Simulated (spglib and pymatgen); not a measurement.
Space group I4/mcm (No. 140); a = 10.560 Å, b = 10.560 Å, c = 4.853 Å, α = 90.00°, β = 90.00°, γ = 90.00°

```tsv
atom	site	symmetry	x	y	z
Ti	16k	m..	0.0798	0.1930	0.0000
Co	4a	422	0.0000	0.0000	0.2500
Bi	8h	m.2m	0.3592	0.1408	0.0000
```

List the strongest reflections for Cu Kα radiation (λ = 1.54184 Å).

Simulated powder pattern, Cu Kα, λ = 1.54184 Å (kinematic, ideal powder, no thermal factors, no anomalous dispersion; the 30 strongest lines at most, above 1 %, up to 2θ = 90°):

| 2θ (°) | d (Å) | I/Imax (%) | hkl |
|---|---|---|---|
| 26.33 | 3.385 | 100 | (211) |
| 26.69 | 3.340 | 33 | (310) |
| 33.96 | 2.640 | 22 | (400) |
| 35.81 | 2.508 | 54 | (321) |
| 36.08 | 2.489 | 12 | (330) |
| 37.05 | 2.427 | 21 | (002) |
| 38.11 | 2.361 | 8.2 | (420) |
| 39.03 | 2.308 | 7.4 | (112) |
| 39.79 | 2.265 | 29 | (411) |
| 40.93 | 2.205 | 5.9 | (202) |
| 43.71 | 2.071 | 6.6 | (510) |
| 48.78 | 1.867 | 11 | (440) |
| 50.17 | 1.818 | 29 | (521) |
| 51.13 | 1.787 | 26 | (402) |
| 52.68 | 1.738 | 17 | (332) |
| 56.28 | 1.635 | 11 | (611) |
| 60.49 | 1.530 | 11 | (213) |
| 62.15 | 1.493 | 5.6 | (710)+(550) |
| 62.80 | 1.480 | 5.3 | (442) |
| 65.97 | 1.416 | 8.9 | (323) |
| 67.55 | 1.387 | 13 | (730) |
| 68.61 | 1.368 | 5.6 | (413) |
| 72.58 | 1.303 | 12 | (651) |
| 74.62 | 1.272 | 14 | (712)+(552) |
| 75.12 | 1.265 | 6.1 | (811)+(741) |
| 75.88 | 1.254 | 6.9 | (642) |
| 76.31 | 1.248 | 9.0 | (523) |
| 79.63 | 1.204 | 9.6 | (732) |
| 87.50 | 1.115 | 9.9 | (921) |
| 89.94 | 1.091 | 5.1 | (851) |

The structure is the DFT-relaxed one (GGA, GGA+U or r2SCAN) of Materials Project entry mp-567883. By spglib and pymatgen, symprec 0.01 Å.
